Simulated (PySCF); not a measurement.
Gas-phase reaction: SnF₄ + 2 ICl ⇌ SnI₂ + 4 F + Cl₂

Method: PySCF energies plus ideal-gas RRHO corrections (1 bar). † marks an energy on the PBE0/def2-TZVP geometry and frequencies; other levels use their own. MP2 and CCSD(T) freeze the core. Open shells (unrestricted): F (multiplicity 2); the rest are closed-shell singlets. Spin-orbit splitting is ignored; it lowers the true energy and changes the entropy of F. I, Sn: scalar-relativistic def2 core potential, no spin-orbit coupling. MP2 isn't extrapolated to the basis-set limit. CCSD(T) isn't extrapolated to the basis-set limit.

| level | ΔH°(298 K), kJ |
|---|---|
| CCSD(T)/def2-SVP† | ___ |
| MP2/def2-SVP† | ___ |
| MP2/def2-TZVPP† | 1372 |
| PBE/def2-SVP | ___ |
| PBE0/def2-QZVP† | 1294 |
| PBE0/def2-TZVP | 1273 |

**Question.** Complete the blanks.

**Answer.** 
- CCSD(T)/def2-SVP†, ΔH°(298 K), kJ: 1171
- MP2/def2-SVP†, ΔH°(298 K), kJ: 1284
- PBE/def2-SVP, ΔH°(298 K), kJ: 1330
